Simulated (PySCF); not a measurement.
Gas-phase reaction: SiH2 + HF = SiH3F

Computed with PySCF and rigid-rotor harmonic-oscillator thermochemistry at 1 bar. 'Table' is the NASA 1993 thermochemical table (part measured, part estimated). After a fit of one offset per element over all species, the range-separated, M06-2X, PBE0/def2-QZVP and CCSD(T)/def2-TZVPP enthalpies, where run, lie to one side of the table for SiH3F (+16 kJ/mol): a fault of the table's entry, another state or a shared error of the levels is possible; this was not checked at source. † marks an energy on the PBE0/def2-TZVP geometry and frequencies; other levels use their own. MP2 and CCSD(T) freeze the core. All species are closed-shell singlets. MP2 isn't extrapolated to the basis-set limit; its ΔH°(298 K) is -355.6 kJ in def2-SVP and -367.0 kJ in def2-TZVPP. CCSD(T) isn't extrapolated to the basis-set limit; its ΔH°(298 K) is -333.7 kJ in def2-SVP and -346.9 kJ in def2-TZVPP. The harmonic model lacks anharmonicity and excited electronic states, which grow with temperature; levels with a mode under 35 cm⁻¹ are left out. The table's entry may be an old estimate for SiH2, SiH3F (not checked at source).

ΔH° and ΔS° at 298 K: table -349 kJ, -143 J/K; CCSD(T)/def2-TZVPP† -347 kJ, -143 J/K; M06-2X/def2-TZVP† -362 kJ, -143 J/K; MP2/def2-TZVPP† -367 kJ, -143 J/K; PBE/def2-SVP -354 kJ, -142 J/K; PBE/def2-TZVP† -349 kJ, -143 J/K.

Task: With the heat capacities included, give log10 K at 800, 1000, 1800, 2000, 2500 K for each.

Result: 
```tsv
T (K)	table	CCSD(T)/def2-TZVPP†	M06-2X/def2-TZVP†	MP2/def2-TZVPP†	PBE/def2-SVP	PBE/def2-TZVP†
800	15.1	15.1	16.1	16.4	15.6	15.2
1000	10.5	10.5	11.3	11.6	10.9	10.6
1800	2.4	2.6	3.0	3.1	2.8	2.6
2000	1.4	1.6	2.0	2.1	1.8	1.7
2500	-0.4	-0.1	0.2	0.3	0.1	-0.1
```
Ten kJ in ΔG° is worth 0.65 decades in K at 800 K and 0.21 at 2500 K. Holding ΔH° and ΔS° at their 298 K values would give -0.2 (table), -0.2 (CCSD(T)/def2-TZVPP†), 0.1 (M06-2X/def2-TZVP†) at 2500 K.
